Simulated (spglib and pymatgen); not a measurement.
Total pair distribution g(r) of the ideal crystal, all pairs weighted alike, broadened by a Gaussian of σ = 0.08 Å:

```
r (Å) | g(r)
      1.5 |  0.00
      1.6 | # 0.06
      1.7 | ####### 0.81
      1.8 | #################### 2.19
      1.9 | ############ 1.25
      2.0 | ## 0.19
      2.1 | ###### 0.62
      2.2 | ######################### 2.74
      2.3 | ############################## 3.26
      2.4 | ######### 0.96
      2.5 | # 0.07
      2.6 |  0.00
      2.7 | # 0.07
      2.8 | ######## 0.91
      2.9 | ######################## 2.58
      3.0 | ############### 1.67
      3.1 | #### 0.40
      3.2 | # 0.10
      3.3 | # 0.15
      3.4 | ##### 0.57
      3.5 | ####### 0.76
      3.6 | ################### 2.07
      3.7 | ############################ 3.06
      3.8 | ########## 1.08
      3.9 | # 0.14
      4.0 | ##### 0.49
      4.1 | ############# 1.39
      4.2 | ############## 1.47
      4.3 | ####### 0.77
      4.4 | ##### 0.50
      4.5 | ######## 0.85
      4.6 | ######## 0.88
      4.7 | ############ 1.34
      4.8 | ####### 0.77
      4.9 | #### 0.40
      5.0 | ############# 1.37
      5.1 | ############# 1.45
      5.2 | ###### 0.61
      5.3 | ###### 0.66
      5.4 | ###### 0.68
      5.5 | ######### 0.98
      5.6 | ###### 0.65
      5.7 | ##### 0.59
      5.8 | ################# 1.89
      5.9 | ################## 1.94
      6.0 | ############ 1.31
```

### Question
To which candidate does the pair distribution belong?
A) Nd(BOs)2, Fddd, origin choice 1 (No. 70), a = 6.6127 Å, b = 9.1136 Å, c = 10.0333 Å, α = β = γ = 90.00°
B) Eu2B5Os3, C2 (No. 5), a = 10.7092 Å, b = 4.0632 Å, c = 8.0531 Å, α = γ = 90.00°, β = 125.11°
C) Mn2B4W, Immm (No. 71), a = 3.0224 Å, b = 3.0952 Å, c = 12.8748 Å, α = β = γ = 90.00°
D) B4OsW, P-6m2 (No. 187), a = b = 2.9204 Å, c = 7.5235 Å, α = β = 90.00°, γ = 120.00°

### Answer
D, B4OsW, P-6m2 (No. 187), a = b = 2.9204 Å, c = 7.5235 Å, α = β = 90.00°, γ = 120.00°

Other candidates: Mn2B4W, DFT-relaxed, Materials Project mp-1077988; Eu2B5Os3, DFT-relaxed, Materials Project mp-582389; Nd(BOs)2, DFT-relaxed, Materials Project mp-1080515.

Structure: Materials Project mp-1228631, relaxed with DFT. By spglib and pymatgen, symprec 0.01 Å.
